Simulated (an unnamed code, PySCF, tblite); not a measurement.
Breaking a bond: PH, triplet.

Methods: GFN2-xTB, 300 K electronic temperature (tblite); FCI = full CI/def2-TZVP, frozen core (unnamed code); UHF/def2-TZVP (unnamed code); UMP2 = unnamed code with MP2 on UHF/def2-TZVP, frozen core; UCCSD = CCSD on UHF/def2-TZVP, frozen core run with the unnamed code; UCCSD(T) = CCSD(T) on UHF/def2-TZVP, frozen core in the unnamed code; CASSCF(6,5)/def2-TZVP (unnamed code); MRCISD+Q = FIC MRCISD+Q on CASSCF(6,5)/def2-TZVP, frozen core (unnamed code); NEVPT2 = SC NEVPT2 on CASSCF(6,5)/def2-TZVP, frozen core (unnamed code); NEVPT4(SD) = FIC NEVPT4(SD) on CASSCF(6,5)/def2-TZVP, frozen core (unnamed code); UCCSDT = CCSDT on UHF/def2-TZVP, frozen core in the unnamed code; UCCSDT(Q) = CCSDT(Q) on UHF/def2-TZVP, frozen core (unnamed code); UKS-B3LYP = unrestricted B3LYP/def2-TZVP (unnamed code); UKS-PBE0 = unrestricted PBE0/def2-TZVP run with the unnamed code; UKS-PBE = unrestricted PBE/def2-TZVP (unnamed code); UKS-B3LYP/6-31G* = unrestricted B3LYP/6-31G*, spherical d run with PySCF 2.14.0; UKS-M06-2X/6-31G* = unrestricted M06-2X/6-31G*, spherical d (PySCF 2.14.0); UKS-BP86/6-31G* = unrestricted BP86/6-31G*, spherical d (PySCF); UKS-B3LYP/6-311+G** = unrestricted B3LYP/6-311+G**, spherical d (PySCF).

Minimum and curvature come from a quartic fit to the scan points round the minimum, the wavenumber from the most abundant isotopes. The energy at the longest distance isn't given for restricted levels, nor where a curve turns over.

```tsv
method	R at the minimum / Å	force constant / mdyn Å⁻¹	E(5.61 Å) − E(min) / mEh	harmonic wavenumber / cm⁻¹
GFN2-xTB	1.399	2.96	150.7	2270
FCI	1.428	3.19	109.7	2350
UHF	1.412	3.58	82.4	2500
UMP2	1.419	3.41	102.2	2440
UCCSD	1.425	3.26	108.8	2380
UCCSD(T)	1.428	3.21	109.3	2360
CASSCF(6,5)	1.431	2.77	95.6	2190
MRCISD+Q	1.432	3.44	109.2	2450
NEVPT2	1.442	3.77	104.1	2560
NEVPT4(SD)	1.435	3.49	108.0	2470
UCCSDT	1.428	3.19	109.4	2360
UCCSDT(Q)	1.428	3.19	109.4	2350
UKS-B3LYP	1.429	3.15	122.5	2340
UKS-PBE0	1.428	3.23	117.7	2370
UKS-PBE	1.441	3.00	119.1	2280
UKS-B3LYP/6-31G*	1.437	3.17	118.9	2350
UKS-M06-2X/6-31G*	1.423	3.41	117.4	2440
UKS-BP86/6-31G*	1.449	2.98	122.3	2280
UKS-B3LYP/6-311+G**	1.433	3.14	120.5	2340
```

The unrestricted determinant behind UHF, UMP2, UCCSD, UCCSD(T), UCCSDT, UCCSDT(Q) is spin-contaminated at 1.91 to 5.61 Å (<S²> up to 3.0, against 2.00 for a pure triplet). The unrestricted determinant behind UKS-B3LYP, UKS-PBE, UKS-B3LYP/6-31G*, UKS-BP86/6-31G*, UKS-B3LYP/6-311+G** is spin-contaminated at 2.36 to 5.61 Å (<S²> up to 3.0, against 2.00 for a pure triplet). The unrestricted determinant behind UKS-PBE0, UKS-M06-2X/6-31G* is spin-contaminated at 2.15 to 5.61 Å (<S²> up to 3.0, against 2.00 for a pure triplet).
